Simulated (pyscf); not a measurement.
Thermochemistry of product channels of GeH₂ (SMILES [GeH2]) [singlet] + H₃C–OH (SMILES CO) on the singlet surface, in kcal/mol, from CCSD(T)/def2-TZVPP + ΔMP2(QZVPP) energies (ideal gas, 1 atm, RRHO with modes under 100 cm⁻¹ raised to 100, one conformer, R ln 2 for chiral ones without a mode under 150 cm⁻¹). Structures and frequencies: ωB97X-D3(BJ)/def2-SVP in PySCF. Correlated levels are frozen-core, on RHF or UHF. ΔMP2 is the change of the MP2 total energy from the triple- to the quadruple-zeta basis.

```json
[
 {"products": "H₃C–GeH₂–OH (SMILES [CH3][GeH2][OH])", "ΔE": "-68.4", "ΔH(298 K)": "-67.2", "ΔG(298 K)": "-56.8", "ΔG(600 K)": "-46.7"},
 {"products": "H₃C–O–GeH₃ (SMILES C[O][GeH3])", "ΔE": "-46.2", "ΔH(298 K)": "-45.4", "ΔG(298 K)": "-34.7", "ΔG(600 K)": "-24.0"}
]
```

These are energies of the channels, which say nothing of barriers. The CCSD(T) − MP2 part came from the unnamed code, without density fitting, on the same reference. The frozen core leaves the outer d or s,p core shells of the metals and heavy elements correlated in the MP2 and CC values, and def2-TZVPP describes them poorly, which can shift differences by a few kcal/mol. Elements up to Kr have no core potential and no relativistic terms here.
